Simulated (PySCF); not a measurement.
Gas-phase reaction: AlF3 + CCl3 ⇌ Al + CClF3 + Cl2

Energies from PySCF (xtb for GFN2), thermal terms from the rigid-rotor harmonic-oscillator model, ideal gas at 1 bar. The comparison is the NASA 1993 polynomial table, which mixes measured and estimated data. † marks an energy on the PBE0/def2-TZVP geometry and frequencies; other levels use their own. Open shells (unrestricted): CCl3 (multiplicity 2), Al (multiplicity 2); the rest are closed-shell singlets. GFN2 has no spin-polarisation term. Spin-orbit splitting is ignored; it lowers the true energy and changes the entropy of Al. The table's entry may be an old estimate for AlF3, CCl3, CClF3 (not checked at source).

| level | ΔH°(298 K), kJ |
|---|---|
| table | 751.6 |
| GFN2-xTB | 940.9 |
| HF/def2-TZVP† | 716.9 |
| M06-2X/def2-TZVP† | ? |
| PBE0/def2-TZVP | 710.3 |
| r2SCAN/def2-TZVP† | ? |
| LDA/def2-TZVP† | ? |
| ωB97M-V/def2-TZVP† | ? |

Task: Complete the blanks.

Result: 
- M06-2X/def2-TZVP†, ΔH°(298 K), kJ: 730.3
- r2SCAN/def2-TZVP†, ΔH°(298 K), kJ: 754.3
- LDA/def2-TZVP†, ΔH°(298 K), kJ: 697.2
- ωB97M-V/def2-TZVP†, ΔH°(298 K), kJ: 722.5
